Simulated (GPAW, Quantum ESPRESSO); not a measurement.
A GPAW input for a self-consistent single point of a (001) slab of TlSb (cut from a parent of space group no. 221; 4 atoms in the cell) (DFT LDA (Perdew-Wang 92), plane waves, GPAW PAW datasets LDA (gpaw-data 1.0.1)):

```python
from ase import Atoms
from ase.units import GPa
from gpaw import GPAW

atoms = Atoms(['Tl', 'Tl', 'Sb', 'Sb'],
              cell=[[3.900580, 0.000000, 0.000000],
                    [0.000000, 3.900580, 0.000000],
                    [0.000000, 0.000000, 15.850800]],
              positions=[[0.000000, 0.000000, 6.950306],
                         [0.000000, 0.000000, 10.850808],
                         [1.950290, 1.950290, 4.999992],
                         [1.950290, 1.950290, 8.900494]],
              pbc=True)

calc = GPAW(mode={'name': 'pw', 'ecut': 600},
            xc='LDA',
            kpts=(7, 7, 1),
            occupations={'name': 'fermi-dirac', 'width': 0.05},
            nbands=-10,
            convergence={'forces': 0.001},
            symmetry={'symmorphic': False, 'tolerance': 0.0005},
            maxiter=100)

atoms.calc = calc

energy = atoms.get_potential_energy()
print('Energy (eV):', round(energy, 6))
forces = atoms.get_forces()
print('Forces (eV/Ang):')
print(forces.round(5))
stress = atoms.get_stress()
print('Stress (GPa, Voigt):', (stress / GPa).round(4))
```

Problem. Write the same calculation as an input for Quantum ESPRESSO.

Solution. This is the input that was run; spellings and numerical settings could be chosen otherwise.

```fortran
&CONTROL
  calculation = 'scf',
  outdir = './work',
  pseudo_dir = './',
  tprnfor = .true.,
  tstress = .true.,
/
&SYSTEM
  ibrav = 0,
  nat = 4,
  ntyp = 2,
  ecutwfc = 40,
  ecutrho = 200,
  occupations = 'smearing',
  smearing = 'fermi-dirac',
  degauss = 0.0036749,
/
&ELECTRONS
  conv_thr = 1.0d-9,
  mixing_beta = 0.3,
/
ATOMIC_SPECIES
Tl   204.3800  tl_lda_v1.2.uspp.F.UPF
Sb   121.7600  sb_lda_v1.4.uspp.F.UPF
ATOMIC_POSITIONS {angstrom}
Tl    0.000000000    0.000000000    6.950306336
Tl    0.000000000    0.000000000   10.850807797
Sb    1.950290000    1.950290000    4.999992203
Sb    1.950290000    1.950290000    8.900493664
K_POINTS {automatic}
7 7 1  0 0 0
CELL_PARAMETERS {angstrom}
   3.900580000     0.000000000     0.000000000
   0.000000000     3.900580000     0.000000000
   0.000000000     0.000000000    15.850800000
```

Basis settings and potentials, where a program has them, do not carry over. This input uses DFT, LDA (PZ), plane waves, GBRV 1.5 ultrasoft (LDA) pseudopotentials. LDA parametrisations can differ slightly between programs.

The starting cell comes from a database of computed structures (which also holds hypothetical and non-ambient phases and stackings), without a prior relaxation at this level. The slab is cut from that crystal, and its faces are unrelaxed.
